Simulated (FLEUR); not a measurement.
# Collinear magnetic orders of CrRh3 with FLEUR, part 3 of 4

A self-consistent run ends on one state, which hangs on the start. Several orders of CrRh3 are started in FLEUR and their energies compared.

FLEUR MaX-R8.1; PBE; all-electron FLAPW, Dirac cores, scalar-relativistic bands.

So far, largest spin moment in the muffin-tin sphere (μB): step 2 (start 1: ferro +) 1.97; step 3 (run 2 (antiferro q=(0,0,1/2) +-)) 1.81; step 4 (start 3: antiferro q=(1/2,1/2,1/2) +-) 2.18.

## (5) Run 4 (antiferro q=(0,1/2,1/2) +-)

An opposed order shows whether neighbours prefer unlike signs.

The cell is doubled to 8 atoms to hold this order. The mesh is halved along the doubled vector, so that both cells sample the same points. The k list default-1 (kpts.xml, not shown) is a Γ-centred 8×4×8 mesh.

Input file inp.xml:

```
<?xml version="1.0" encoding="UTF-8" standalone="no"?>
<fleurInput fleurInputVersion="0.39">
   <comment>
      CrRh3
   </comment>
   <calculationSetup>
      <cutoffs Kmax="3.6" Gmax="10.8" GmaxXC="10.8" numbands="0"/>
      <scfLoop itmax="90" minDistance="0.00002" maxIterBroyd="15" imix="Anderson" alpha="0.05" precondParam="0.0" spinf="2.0" sdNocoIR="T"/>
      <coreElectrons ctail="T" frcor="F" kcrel="0" coretail_lmax="0"/>
      <xcFunctional name="pbe" relativisticCorrections="F"/>
      <magnetism jspins="2"/>
      <soc l_soc="F" theta="0.0" phi="0.0" spav="F"/>
      <expertModes spex="0" secvar="F"/>
      <geometryOptimization l_f="F" forcealpha="1.0" forcemix="BFGS" epsdisp="0.00001" epsforce="0.00001"/>
      <ldaU l_linMix="F" mixParam="0.05" spinf="1.0"/>
   </calculationSetup>
   <cell>
      <bzIntegration valenceElectrons="118.0" mode="hist" fermiSmearingEnergy="0.00183747">
         <kPointListSelection listName="default-1"/>
         <xi:include xmlns:xi="http://www.w3.org/2001/XInclude" href="kpts.xml"> </xi:include>
      </bzIntegration>
      <xi:include xmlns:xi="http://www.w3.org/2001/XInclude" href="sym.xml"> </xi:include>
      <bulkLattice scale="1.0">
         <bravaisMatrix>
            <row-1>    7.1631071504005668     0.0000000000000000     0.0000000000000000</row-1>
            <row-2>    0.0000000000000000    14.3262143008011336     0.0000000000000000</row-2>
            <row-3>    0.0000000000000000     7.1631071504005668     7.1631071504005668</row-3>
         </bravaisMatrix>
      </bulkLattice>
   </cell>
   <atomSpecies>
      <species name="Chromium (2.500" element="Cr" atomicNumber="24">
         <mtSphere radius="2.47" gridPoints="817" logIncrement="0.015"/>
         <atomicCutoffs lmax="10" lnonsphr="8"/>
         <electronConfig flipSpins="F">
            <coreConfig>(1s1/2) (2s1/2) (2p1/2) (2p3/2)</coreConfig>
            <valenceConfig>(3s1/2) (3p1/2) (3p3/2) (4s1/2) (3d3/2) (3d5/2)</valenceConfig>
            <stateOccupation state="(4s1/2)" spinUp="0.5" spinDown="0.5"/>
            <stateOccupation state="(3d3/2)" spinUp="1.0" spinDown="1.0"/>
            <stateOccupation state="(3d5/2)" spinUp="2.75" spinDown="0.25"/>
         </electronConfig>
         <energyParameters s="4" p="4" d="3" f="4"/>
         <lo type="SCLO" l="0" n="3" eDeriv="0"/>
         <lo type="SCLO" l="1" n="3" eDeriv="0"/>
      </species>
      <species name="Chromium (-2.500" element="Cr" atomicNumber="24">
         <mtSphere radius="2.47" gridPoints="817" logIncrement="0.015"/>
         <atomicCutoffs lmax="10" lnonsphr="8"/>
         <electronConfig flipSpins="F">
            <coreConfig>(1s1/2) (2s1/2) (2p1/2) (2p3/2)</coreConfig>
            <valenceConfig>(3s1/2) (3p1/2) (3p3/2) (4s1/2) (3d3/2) (3d5/2)</valenceConfig>
            <stateOccupation state="(4s1/2)" spinUp="0.5" spinDown="0.5"/>
            <stateOccupation state="(3d3/2)" spinUp="1.0" spinDown="1.0"/>
            <stateOccupation state="(3d5/2)" spinUp="0.25" spinDown="2.75"/>
         </electronConfig>
         <energyParameters s="4" p="4" d="3" f="4"/>
         <lo type="SCLO" l="0" n="3" eDeriv="0"/>
         <lo type="SCLO" l="1" n="3" eDeriv="0"/>
      </species>
      <species name="Rhodium (Rh)" element="Rh" atomicNumber="45">
         <mtSphere radius="2.47" gridPoints="817" logIncrement="0.016"/>
         <atomicCutoffs lmax="10" lnonsphr="8"/>
         <electronConfig flipSpins="F">
            <coreConfig>(1s1/2) (2s1/2) (2p1/2) (2p3/2) (3s1/2) (3p1/2) (3p3/2) (4s1/2) (3d3/2) (3d5/2)</coreConfig>
            <valenceConfig>(4p1/2) (4p3/2) (5s1/2) (4d3/2) (4d5/2)</valenceConfig>
            <stateOccupation state="(5s1/2)" spinUp="0.500000" spinDown="0.500000"/>
            <stateOccupation state="(4d3/2)" spinUp="1.600000" spinDown="1.600000"/>
            <stateOccupation state="(4d5/2)" spinUp="2.400000" spinDown="2.400000"/>
         </electronConfig>
         <energyParameters s="5" p="5" d="4" f="4"/>
         <lo type="SCLO" l="1" n="4" eDeriv="0"/>
      </species>
   </atomSpecies>
   <atomGroups>
      <atomGroup species="Chromium (2.500">
         <relPos label="                   1">.0000000000 .0000000000 .0000000000</relPos>
         <force calculate="T" relaxXYZ="TTT"/>
      </atomGroup>
      <atomGroup species="Chromium (-2.500">
         <relPos label="                   2">.0000000000 1.000/2.000 .0000000000</relPos>
         <force calculate="T" relaxXYZ="TTT"/>
      </atomGroup>
      <atomGroup species="Rhodium (Rh)">
         <relPos label="                   3">.0000000000 .0000000000 1.000/2.000</relPos>
         <relPos label="                   4">.0000000000 1.000/2.000 1.000/2.000</relPos>
         <force calculate="T" relaxXYZ="TTT"/>
      </atomGroup>
      <atomGroup species="Rhodium (Rh)">
         <relPos label="                   5">1.000/2.000 1.000/4.000 .0000000000</relPos>
         <relPos label="                   6">1.000/2.000 -1.000/4.000 .0000000000</relPos>
         <force calculate="T" relaxXYZ="TTT"/>
      </atomGroup>
      <atomGroup species="Rhodium (Rh)">
         <relPos label="                   7">1.000/2.000 -1.000/4.000 1.000/2.000</relPos>
         <relPos label="                   8">1.000/2.000 1.000/4.000 1.000/2.000</relPos>
         <force calculate="T" relaxXYZ="TTT"/>
      </atomGroup>
   </atomGroups>
   <output dos="F" band="F" slice="F">
      <bandDOS minEnergy="-.5*Htr" maxEnergy="0.5*Htr" sigma="0.015" storeEVData="T"/>
      <plotting iplot="0" polar="F">
         <plot TwoD="T" vec1="  1.0  0.0  0.0" vec2="  0.0  1.0  0.0" vec3="  0.0  0.0  1.0" zero="  0.0  0.0  0.0" file="plot"/>
      </plotting>
      <moessbauerParams electricFieldGradient="F" isomerShift="F" coreHyperfine="F" valenceHyperfine="F"/>
   </output>
</fleurInput>
```

Input file crystal.txt:

```
CrRh3
&input film=F cartesian=F /
3.79055306330  0.00000000000  0.00000000000
0.00000000000  7.58110612660  0.00000000000
0.00000000000  3.79055306330  3.79055306330
1.8897261246
1.0 1.0 1.0

8
24 0.00000000000  0.00000000000  0.00000000000 : 2.500
24 0.00000000000  0.50000000000  0.00000000000 : -2.500
45 0.00000000000  0.00000000000  0.50000000000
45 0.00000000000  0.50000000000  0.50000000000
45 0.50000000000  0.25000000000  0.00000000000
45 0.50000000000  0.75000000000  0.00000000000
45 0.50000000000  0.75000000000  0.50000000000
45 0.50000000000  0.25000000000  0.50000000000

&kpt div1=8 div2=4 div3=8 gamma=T /
```

The run is started by

```console
> OMP_NUM_THREADS=1 inpgen -f crystal.txt > inpgen.log  # inp.xml is then edited as shown
> OMP_NUM_THREADS=1 mpirun -n 4 fleur_MPI > fleur.log
```

Output:

```text
[banner, memory and clock lines left out]
Welcome to FLEUR        (www.flapw.de)
      MaX-Release 8.1          (www.max-centre.eu)

 ========== k-point set info ==========
 Selected k-point list: default-1
 k-point list type: mesh
 0 x 0 x 0
 Number of k points: 68

 [... set-up left out ...]
 Iteration:     1   Distance:      38.19497334 me/bohr^3
 Iteration:     2   Distance:      20.70319973 me/bohr^3
 Iteration:     3   Distance:      16.12168146 me/bohr^3
 Iteration:     4   Distance:      12.51922157 me/bohr^3
 Iteration:     5   Distance:       5.96708778 me/bohr^3
[...]
<sumOfEigenvalues value="   -18330.4767855509">
               <coreElectrons value="-18284.3476321950"/>
               <valenceElectrons value="-46.1291533559"/>
            </sumOfEigenvalues>
         [... left out ...]
            <freeEnergy value="-30813.4213376801"/>
            <extrapolationTo0K value="-30813.4197088774"/>
         </totalEnergy>
         <densityConvergence units="me/bohr^3">
            <chargeDensity spin="1" distance="0.0000060791"/>
            <chargeDensity spin="2" distance="0.0000063429"/>
            <overallChargeDensity distance="0.0000094456"/>
            <spinDensity distance="0.0000080721"/>
         </densityConvergence>
      </iteration>
```

Elapsed: 5 min, on 4 MPI ranks of Intel Xeon 6975P-C (Granite Rapids), shared host; peak memory 0.59 GiB.

Numbers from this step:

```
free energy                                                       : -838475.9096 eV
program's band gap on this mesh (in a metal only a level spacing) : 0.004293 eV
magnetization                                                     : 0 μB
final state                                                       : antiferromagnetic
largest moment                                                    : 1.736 μB
```

It lies 125 meV a seeded atom over the first start, and its largest moment is 1.74 μB against 1.97 μB.

## (6) Order 5, typed as no spin polarisation

Without spin polarisation no moment can form, so the difference from the other runs is what forming moments gains.

The k list default-1 (kpts.xml, not shown) is a Γ-centred 8×8×8 mesh.

Input file inp.xml:

```
<?xml version="1.0" encoding="UTF-8" standalone="no"?>
<fleurInput fleurInputVersion="0.39">
   <comment>
      CrRh3
   </comment>
   <calculationSetup>
      <cutoffs Kmax="3.6" Gmax="10.8" GmaxXC="10.8" numbands="0"/>
      <scfLoop itmax="90" minDistance="0.00002" maxIterBroyd="15" imix="Anderson" alpha="0.05" precondParam="0.0" spinf="2.0" sdNocoIR="T"/>
      <coreElectrons ctail="T" frcor="F" kcrel="0" coretail_lmax="0"/>
      <xcFunctional name="pbe" relativisticCorrections="F"/>
      <magnetism jspins="1"/>
      <soc l_soc="F" theta="0.0" phi="0.0" spav="F"/>
      <expertModes spex="0" secvar="F"/>
      <geometryOptimization l_f="F" forcealpha="1.0" forcemix="BFGS" epsdisp="0.00001" epsforce="0.00001"/>
      <ldaU l_linMix="F" mixParam="0.05" spinf="1.0"/>
   </calculationSetup>
   <cell>
      <bzIntegration valenceElectrons="59.0" mode="hist" fermiSmearingEnergy="0.00183747">
         <kPointListSelection listName="default-1"/>
         <xi:include xmlns:xi="http://www.w3.org/2001/XInclude" href="kpts.xml"> </xi:include>
      </bzIntegration>
      <xi:include xmlns:xi="http://www.w3.org/2001/XInclude" href="sym.xml"> </xi:include>
      <bulkLattice scale="1.0">
         <bravaisMatrix>
            <row-1>    7.1631071504005668     0.0000000000000000     0.0000000000000000</row-1>
            <row-2>    0.0000000000000000     7.1631071504005668     0.0000000000000000</row-2>
            <row-3>    0.0000000000000000     0.0000000000000000     7.1631071504005668</row-3>
         </bravaisMatrix>
      </bulkLattice>
   </cell>
   <atomSpecies>
      <species name="Chromium (Cr)" element="Cr" atomicNumber="24">
         <mtSphere radius="2.47" gridPoints="817" logIncrement="0.015"/>
         <atomicCutoffs lmax="10" lnonsphr="8"/>
         <electronConfig flipSpins="F">
            <coreConfig>(1s1/2) (2s1/2) (2p1/2) (2p3/2)</coreConfig>
            <valenceConfig>(3s1/2) (3p1/2) (3p3/2) (4s1/2) (3d3/2) (3d5/2)</valenceConfig>
            <stateOccupation state="(4s1/2)" spinUp="0.500000" spinDown="0.500000"/>
            <stateOccupation state="(3d3/2)" spinUp="1.000000" spinDown="1.000000"/>
            <stateOccupation state="(3d5/2)" spinUp="1.500000" spinDown="1.500000"/>
         </electronConfig>
         <energyParameters s="4" p="4" d="3" f="4"/>
         <lo type="SCLO" l="0" n="3" eDeriv="0"/>
         <lo type="SCLO" l="1" n="3" eDeriv="0"/>
      </species>
      <species name="Rhodium (Rh)" element="Rh" atomicNumber="45">
         <mtSphere radius="2.47" gridPoints="817" logIncrement="0.016"/>
         <atomicCutoffs lmax="10" lnonsphr="8"/>
         <electronConfig flipSpins="F">
            <coreConfig>(1s1/2) (2s1/2) (2p1/2) (2p3/2) (3s1/2) (3p1/2) (3p3/2) (4s1/2) (3d3/2) (3d5/2)</coreConfig>
            <valenceConfig>(4p1/2) (4p3/2) (5s1/2) (4d3/2) (4d5/2)</valenceConfig>
            <stateOccupation state="(5s1/2)" spinUp="0.500000" spinDown="0.500000"/>
            <stateOccupation state="(4d3/2)" spinUp="1.600000" spinDown="1.600000"/>
            <stateOccupation state="(4d5/2)" spinUp="2.400000" spinDown="2.400000"/>
         </electronConfig>
         <energyParameters s="5" p="5" d="4" f="4"/>
         <lo type="SCLO" l="1" n="4" eDeriv="0"/>
      </species>
   </atomSpecies>
   <atomGroups>
      <atomGroup species="Chromium (Cr)">
         <relPos label="                   1">.0000000000 .0000000000 .0000000000</relPos>
         <force calculate="T" relaxXYZ="TTT"/>
      </atomGroup>
      <atomGroup species="Rhodium (Rh)">
         <relPos label="                   2">.0000000000 1.000/2.000 1.000/2.000</relPos>
         <relPos label="                   3">1.000/2.000 1.000/2.000 .0000000000</relPos>
         <relPos label="                   4">1.000/2.000 .0000000000 1.000/2.000</relPos>
         <force calculate="T" relaxXYZ="TTT"/>
      </atomGroup>
   </atomGroups>
   <output dos="F" band="F" slice="F">
      <bandDOS minEnergy="-.5*Htr" maxEnergy="0.5*Htr" sigma="0.015" storeEVData="T"/>
      <plotting iplot="0" polar="F">
         <plot TwoD="T" vec1="  1.0  0.0  0.0" vec2="  0.0  1.0  0.0" vec3="  0.0  0.0  1.0" zero="  0.0  0.0  0.0" file="plot"/>
      </plotting>
      <moessbauerParams electricFieldGradient="F" isomerShift="F" coreHyperfine="F" valenceHyperfine="F"/>
   </output>
</fleurInput>
```

Input file crystal.txt:

```
CrRh3
&input film=F cartesian=F /
3.79055306330  0.00000000000  0.00000000000
0.00000000000  3.79055306330  0.00000000000
0.00000000000  0.00000000000  3.79055306330
1.8897261246
1.0 1.0 1.0

4
24 0.00000000000  0.00000000000  0.00000000000
45 0.00000000000  0.50000000000  0.50000000000
45 0.50000000000  0.50000000000  0.00000000000
45 0.50000000000  0.00000000000  0.50000000000

&kpt div1=8 div2=8 div3=8 gamma=T /
```

Output:

```text
[banner, memory and clock lines left out]
Welcome to FLEUR        (www.flapw.de)
      MaX-Release 8.1          (www.max-centre.eu)

 ========== k-point set info ==========
 Selected k-point list: default-1
 k-point list type: mesh
 0 x 0 x 0
 Number of k points: 36

 [... set-up left out ...]
 Iteration:     1   Distance:      38.29441483 me/bohr^3
 Iteration:     2   Distance:      21.15611661 me/bohr^3
 Iteration:     3   Distance:      16.90998275 me/bohr^3
 Iteration:     4   Distance:      25.93375208 me/bohr^3
 Iteration:     5   Distance:       6.00268819 me/bohr^3
[...]
<FermiEnergy value="0.4449791645" units="Htr"/>
         [... left out ...]
         <totalEnergy value="   -15406.7056580806" units="Htr">
            <sumOfEigenvalues value="    -9165.5978027868">
               <coreElectrons value="-9142.4343352713"/>
               <valenceElectrons value="-23.1634675155"/>
            </sumOfEigenvalues>
         [... left out ...]
            <freeEnergy value="-15406.7075058973"/>
            <extrapolationTo0K value="-15406.7065819889"/>
         </totalEnergy>
         <densityConvergence units="me/bohr^3">
            <chargeDensity spin="1" distance="0.0000175155"/>
         </densityConvergence>
      </iteration>
```

It took 16 s on 4 MPI ranks; peak memory 0.24 GiB.

This step gave:

* free energy: -419237.8687 eV
* program's band gap on this mesh (in a metal only a level spacing): 0.001236 eV
* final state: non-magnetic (no spin polarisation)

It lies 212 meV a seeded atom over the first start.

## (7) An attempt with other settings

A slip in the input shows what the program catches and what it lets pass.

Input file inp.xml:

```
<?xml version="1.0" encoding="UTF-8" standalone="no"?>
<fleurInput fleurInputVersion="0.39">
   <comment>
      CrRh3
   </comment>
   <calculationSetup>
      <cutoffs Kmax="3.6" Gmax="10.8" GmaxXC="10.8" numbands="0"/>
      <scfLoop itmax="75" minDistance="0.00002" maxIterBroyd="15" imix="Anderson" alpha="0.05" precondParam="0.0" spinf="2.0" sdNocoIR="T"/>
      <coreElectrons ctail="T" frcor="F" kcrel="0" coretail_lmax="0"/>
      <xcFunctional name="pbe" relativisticCorrections="F"/>
      <magnetism jspins="1" l_noco="T"/>
      <soc l_soc="F" theta="0.0" phi="0.0" spav="F"/>
      <expertModes spex="0" secvar="F"/>
      <geometryOptimization l_f="F" forcealpha="1.0" forcemix="BFGS" epsdisp="0.00001" epsforce="0.00001"/>
      <ldaU l_linMix="F" mixParam="0.05" spinf="1.0"/>
   </calculationSetup>
   <cell>
      <bzIntegration valenceElectrons="59.0" mode="hist" fermiSmearingEnergy="0.00183747">
         <kPointListSelection listName="default-1"/>
         <xi:include xmlns:xi="http://www.w3.org/2001/XInclude" href="kpts.xml"> </xi:include>
      </bzIntegration>
      <xi:include xmlns:xi="http://www.w3.org/2001/XInclude" href="sym.xml"> </xi:include>
      <bulkLattice scale="1.0">
         <bravaisMatrix>
            <row-1>    7.1631071504005668     0.0000000000000000     0.0000000000000000</row-1>
            <row-2>    0.0000000000000000     7.1631071504005668     0.0000000000000000</row-2>
            <row-3>    0.0000000000000000     0.0000000000000000     7.1631071504005668</row-3>
         </bravaisMatrix>
      </bulkLattice>
   </cell>
   <atomSpecies>
      <species name="Chromium (2.500" element="Cr" atomicNumber="24">
         <mtSphere radius="2.47" gridPoints="817" logIncrement="0.015"/>
         <atomicCutoffs lmax="10" lnonsphr="8"/>
         <electronConfig flipSpins="F">
            <coreConfig>(1s1/2) (2s1/2) (2p1/2) (2p3/2)</coreConfig>
            <valenceConfig>(3s1/2) (3p1/2) (3p3/2) (4s1/2) (3d3/2) (3d5/2)</valenceConfig>
            <stateOccupation state="(4s1/2)" spinUp="0.5" spinDown="0.5"/>
            <stateOccupation state="(3d3/2)" spinUp="1.0" spinDown="1.0"/>
            <stateOccupation state="(3d5/2)" spinUp="2.75" spinDown="0.25"/>
         </electronConfig>
         <energyParameters s="4" p="4" d="3" f="4"/>
         <lo type="SCLO" l="0" n="3" eDeriv="0"/>
         <lo type="SCLO" l="1" n="3" eDeriv="0"/>
      </species>
      <species name="Rhodium (Rh)" element="Rh" atomicNumber="45">
         <mtSphere radius="2.47" gridPoints="817" logIncrement="0.016"/>
         <atomicCutoffs lmax="10" lnonsphr="8"/>
         <electronConfig flipSpins="F">
            <coreConfig>(1s1/2) (2s1/2) (2p1/2) (2p3/2) (3s1/2) (3p1/2) (3p3/2) (4s1/2) (3d3/2) (3d5/2)</coreConfig>
            <valenceConfig>(4p1/2) (4p3/2) (5s1/2) (4d3/2) (4d5/2)</valenceConfig>
            <stateOccupation state="(5s1/2)" spinUp="0.500000" spinDown="0.500000"/>
            <stateOccupation state="(4d3/2)" spinUp="1.600000" spinDown="1.600000"/>
            <stateOccupation state="(4d5/2)" spinUp="2.400000" spinDown="2.400000"/>
         </electronConfig>
         <energyParameters s="5" p="5" d="4" f="4"/>
         <lo type="SCLO" l="1" n="4" eDeriv="0"/>
      </species>
   </atomSpecies>
   <atomGroups>
      <atomGroup species="Chromium (2.500">
         <relPos label="                   1">.0000000000 .0000000000 .0000000000</relPos>
         <force calculate="T" relaxXYZ="TTT"/>
      </atomGroup>
      <atomGroup species="Rhodium (Rh)">
         <relPos label="                   2">.0000000000 1.000/2.000 1.000/2.000</relPos>
         <relPos label="                   3">1.000/2.000 1.000/2.000 .0000000000</relPos>
         <relPos label="                   4">1.000/2.000 .0000000000 1.000/2.000</relPos>
         <force calculate="T" relaxXYZ="TTT"/>
      </atomGroup>
   </atomGroups>
   <output dos="F" band="F" slice="F">
      <bandDOS minEnergy="-.5*Htr" maxEnergy="0.5*Htr" sigma="0.015" storeEVData="T"/>
      <plotting iplot="0" polar="F">
         <plot TwoD="T" vec1="  1.0  0.0  0.0" vec2="  0.0  1.0  0.0" vec3="  0.0  0.0  1.0" zero="  0.0  0.0  0.0" file="plot"/>
      </plotting>
      <moessbauerParams electricFieldGradient="F" isomerShift="F" coreHyperfine="F" valenceHyperfine="F"/>
   </output>
</fleurInput>
```

Input file crystal.txt:

```
CrRh3
&input film=F cartesian=F /
3.79055306330  0.00000000000  0.00000000000
0.00000000000  3.79055306330  0.00000000000
0.00000000000  0.00000000000  3.79055306330
1.8897261246
1.0 1.0 1.0

4
24 0.00000000000  0.00000000000  0.00000000000 : 2.500
45 0.00000000000  0.50000000000  0.50000000000
45 0.50000000000  0.50000000000  0.00000000000
45 0.50000000000  0.00000000000  0.50000000000

&kpt div1=8 div2=8 div3=8 gamma=T /
```

Output:

```text
Welcome to FLEUR        (www.flapw.de)
      MaX-Release 8.1          (www.max-centre.eu)
**************FLEUR-Error*****************
Error message: l_noco=T requires jspins=2
Error occurred in subroutine: fleurinput_postprocess
Error from PE:0/4
*****************************************

Memory (rank 0): 0.031 GB (peak 0.029 GB)
```

Elapsed: 2.6 s, on 4 MPI ranks; peak memory 0.15 GiB.

The run ended with an error.

The program's message: “l_noco=T requires jspins=2”

The fault in the input: non-collinear spins with one spin channel.

Non-collinear spins need jspins = 2.

## (8) The states side by side

Free energies are divided by the number of seeded atoms, so that cells of unlike size compare. Wavevectors q in the names are fractions of the primitive cell's reciprocal vectors.

Orders:

```tsv
start	final state	typed order kept	energy over the lowest (meV a seeded atom)	largest sphere moment (μB)	net moment (μB a primitive cell)	mesh matched	CPU time (s)
ferro +	ferromagnetic, with opposed induced moments	yes	0	1.97	1.324	yes	127.7
antiferro q=(0,0,1/2) +-	antiferromagnetic	yes	80.9	1.808	0	yes	839.7
antiferro q=(1/2,1/2,1/2) +-	antiferromagnetic	yes	4.79	2.184	0	yes	641
antiferro q=(0,1/2,1/2) +-	antiferromagnetic	yes	125.5	1.736	0	yes	1209
no spin polarisation	non-magnetic	-	211.6	0	0	yes	63.26
```

[end of part 3 of 4]

[Logs and program files are shortened in this print: banners, set-up blocks, solver, clock and traceback lines can be left out without a mark of their own.]

[Logs are printed without paths, hosts, clocks, repeated set-up lines and the standing remarks that a program may print on its own settings, such as how far it seeks lower states.]

[Hosts, paths, dates, database ids (printed as entryN), source tags and the programs' standing remarks are cut or masked in the printed files.]

[Where a cell is said to come from a database of computed structures, the database is the Materials Project.]
